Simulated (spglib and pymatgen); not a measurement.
# YCrO$_{4}$ in C222

Space group C222 (No. 21); a = 6.2518 Å, b = 10.0918 Å, c = 10.0076 Å, α = β = γ = 90.00°

```csv
atom,site,symmetry,x,y,z
Y,2a,222,0.0000,0.0000,0.0000
Y,2c,222,0.0000,0.5000,0.5000
Y,4k,..2,0.2500,0.2500,0.7502
Cr,4k,..2,0.2500,0.2500,0.2487
Cr,2d,222,0.5000,0.5000,0.5000
Cr,2b,222,0.0000,0.5000,0.0000
O,8l,1,0.1751,0.5859,0.0965
O,8l,1,0.1744,0.0940,0.5892
O,8l,1,0.0736,0.1638,0.1532
O,8l,1,0.0768,0.3386,0.3439
```

Question: List all atoms of the conventional cell.

Answer: 48 atoms, in fractional coordinates:

```json
[
 {"atom": "Y", "x": "0.0000", "y": "0.0000", "z": "0.0000"},
 {"atom": "Y", "x": "0.5000", "y": "0.5000", "z": "0.0000"},
 {"atom": "Y", "x": "0.0000", "y": "0.5000", "z": "0.5000"},
 {"atom": "Y", "x": "0.5000", "y": "0.0000", "z": "0.5000"},
 {"atom": "Y", "x": "0.2500", "y": "0.2500", "z": "0.7502"},
 {"atom": "Y", "x": "0.2500", "y": "0.7500", "z": "0.2498"},
 {"atom": "Y", "x": "0.7500", "y": "0.2500", "z": "0.2498"},
 {"atom": "Y", "x": "0.7500", "y": "0.7500", "z": "0.7502"},
 {"atom": "Cr", "x": "0.2500", "y": "0.2500", "z": "0.2487"},
 {"atom": "Cr", "x": "0.2500", "y": "0.7500", "z": "0.7513"},
 {"atom": "Cr", "x": "0.7500", "y": "0.2500", "z": "0.7513"},
 {"atom": "Cr", "x": "0.7500", "y": "0.7500", "z": "0.2487"},
 {"atom": "Cr", "x": "0.0000", "y": "0.0000", "z": "0.5000"},
 {"atom": "Cr", "x": "0.5000", "y": "0.5000", "z": "0.5000"},
 {"atom": "Cr", "x": "0.0000", "y": "0.5000", "z": "0.0000"},
 {"atom": "Cr", "x": "0.5000", "y": "0.0000", "z": "0.0000"},
 {"atom": "O", "x": "0.1751", "y": "0.4141", "z": "0.9035"},
 {"atom": "O", "x": "0.1751", "y": "0.5859", "z": "0.0965"},
 {"atom": "O", "x": "0.3249", "y": "0.0859", "z": "0.9035"},
 {"atom": "O", "x": "0.3249", "y": "0.9141", "z": "0.0965"},
 {"atom": "O", "x": "0.6751", "y": "0.0859", "z": "0.0965"},
 {"atom": "O", "x": "0.6751", "y": "0.9141", "z": "0.9035"},
 {"atom": "O", "x": "0.8249", "y": "0.4141", "z": "0.0965"},
 {"atom": "O", "x": "0.8249", "y": "0.5859", "z": "0.9035"},
 {"atom": "O", "x": "0.1744", "y": "0.0940", "z": "0.5892"},
 {"atom": "O", "x": "0.1744", "y": "0.9060", "z": "0.4108"},
 {"atom": "O", "x": "0.3256", "y": "0.4060", "z": "0.5892"},
 {"atom": "O", "x": "0.3256", "y": "0.5940", "z": "0.4108"},
 {"atom": "O", "x": "0.6744", "y": "0.4060", "z": "0.4108"},
 {"atom": "O", "x": "0.6744", "y": "0.5940", "z": "0.5892"},
 {"atom": "O", "x": "0.8256", "y": "0.0940", "z": "0.4108"},
 {"atom": "O", "x": "0.8256", "y": "0.9060", "z": "0.5892"},
 {"atom": "O", "x": "0.0736", "y": "0.1638", "z": "0.1532"},
 {"atom": "O", "x": "0.0736", "y": "0.8362", "z": "0.8468"},
 {"atom": "O", "x": "0.4264", "y": "0.3362", "z": "0.1532"},
 {"atom": "O", "x": "0.4264", "y": "0.6638", "z": "0.8468"},
 {"atom": "O", "x": "0.5736", "y": "0.3362", "z": "0.8468"},
 {"atom": "O", "x": "0.5736", "y": "0.6638", "z": "0.1532"},
 {"atom": "O", "x": "0.9264", "y": "0.1638", "z": "0.8468"},
 {"atom": "O", "x": "0.9264", "y": "0.8362", "z": "0.1532"},
 {"atom": "O", "x": "0.0768", "y": "0.3386", "z": "0.3439"},
 {"atom": "O", "x": "0.0768", "y": "0.6614", "z": "0.6561"},
 {"atom": "O", "x": "0.4232", "y": "0.1614", "z": "0.3439"},
 {"atom": "O", "x": "0.4232", "y": "0.8386", "z": "0.6561"},
 {"atom": "O", "x": "0.5768", "y": "0.1614", "z": "0.6561"},
 {"atom": "O", "x": "0.5768", "y": "0.8386", "z": "0.3439"},
 {"atom": "O", "x": "0.9232", "y": "0.3386", "z": "0.6561"},
 {"atom": "O", "x": "0.9232", "y": "0.6614", "z": "0.3439"}
]
```

The structure is the DFT-relaxed one (GGA, GGA+U or r2SCAN) of Materials Project entry mp-1285565. (spglib and pymatgen; tolerance 0.01 Å.)
